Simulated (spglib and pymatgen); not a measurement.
SmTlTe2: a form to analyse

```
SmTlTe2
1.0
    2.26443     1.30737     8.12775
   -2.26443     1.30737     8.12775
    0.00000    -2.61474     8.12775
Sm Tl Te
1 1 2
Direct
  0.00000   0.00000   0.00000
  0.50000   0.50000   0.50000
  0.73929   0.73929   0.73929
  0.26071   0.26071   0.26071
```

Q: Compute the reciprocal basis b1, b2, b3 (a_i·b_j = 2π δ_ij).

A: rows in 1/Å:
```
 1.3874   0.8010   0.2577
-1.3874   0.8010   0.2577
 0.0000  -1.6020   0.2577
```

Zone volume 1.718 Å⁻³.

Q: How many irreducible k-points remain of a Γ-centred 9×9×9 mesh, with time reversal?

A: 85 of 729.

The structure is the DFT-relaxed one (GGA, GGA+U or r2SCAN) of Materials Project entry mp-999132. Analysis: spglib and pymatgen, 0.01 Å.
